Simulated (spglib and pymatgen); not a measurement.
**HfCo2: a form to analyse**

```
HfCo2
1.0
    0.00000     3.44068     3.44068
    3.44068     0.00000     3.44068
    3.44068     3.44068     0.00000
Hf Co
2 4
Cartesian
  0.00000   0.00000   0.00000
  1.72034   1.72034   1.72034
  4.30084   4.30084   4.30084
  4.30084   2.58051   2.58051
  2.58051   2.58051   4.30084
  2.58051   4.30084   2.58051
```

Q: Compute the reciprocal basis b1, b2, b3 (a_i·b_j = 2π δ_ij).

A: rows in 1/Å:
```
-0.9131   0.9131   0.9131
 0.9131  -0.9131   0.9131
 0.9131   0.9131  -0.9131
```

Zone volume 3.045 Å⁻³.

Q: Reduce the Γ-centred 12×12×12 Monkhorst–Pack mesh by symmetry and time reversal: how many points are left?

A: 72 of 1728.

The structure is the DFT-relaxed one (GGA, GGA+U or r2SCAN) of Materials Project entry mp-2337. (spglib and pymatgen; tolerance 0.01 Å.)
